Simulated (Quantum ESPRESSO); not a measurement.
Troubleshooting Quantum ESPRESSO: a failed run on K2TlAgF6 (Fm-3m, 10 atoms in the cell). The aim is a self-consistent single point with DFT, PBEsol, plane waves, GBRV 1.5 ultrasoft (PBESOL) pseudopotentials.

Cell that was meant: a = 6.4706 Å, b = 6.4706 Å, c = 6.4706 Å, α = 60.00°, β = 60.00°, γ = 60.00°.

Part of the input:

```fortran
   occupations = 'smearing',
   smearing = 'gaussian',
   degauss = 0.000734986,
   nbnd = 45,
/
&ELECTRONS
   conv_thr = 1.0e-11,
```

Output, abridged:

```
 %%%%%%%%%%%%%%%%%%%%%%%%%%%%%%%%%%%%%%%%%%%%%%%%%%%%%%%%%%%%%%%%%%%%%%%%%%%%%%
     Error in routine setup (1):
     too few bands
 %%%%%%%%%%%%%%%%%%%%%%%%%%%%%%%%%%%%%%%%%%%%%%%%%%%%%%%%%%%%%%%%%%%%%%%%%%%%%%

     stopping ...
```

### Question
Read the log: what does the program object to, and what is the fix?

### Answer
The fault is too few bands; here the program stops on it instead of giving results. To fix it, raise the band count or leave it to the default. The program stopped before any SCF iteration.

The sound input it was made from differs as follows (other fixes are possible):
```diff
-   nbnd = 45,
```

With that input, the run converged in 12 iterations: free energy E − TS -11506.3501 eV; top of the valence band (on the code's own zero) 3.91 eV; gap on the k-point mesh 0.28 eV; pressure -3.70 GPa; largest force (vector length) 0.079 eV/Å (DFT, PBEsol, plane waves, GBRV 1.5 ultrasoft (PBESOL) pseudopotentials).

On the sound input: the starting cell comes from a database of computed structures (which also holds hypothetical and non-ambient phases and stackings), without a prior relaxation at this level. Spin-orbit coupling is off. With a pressure of about -4 GPa the cell is away from its equilibrium volume at this level.
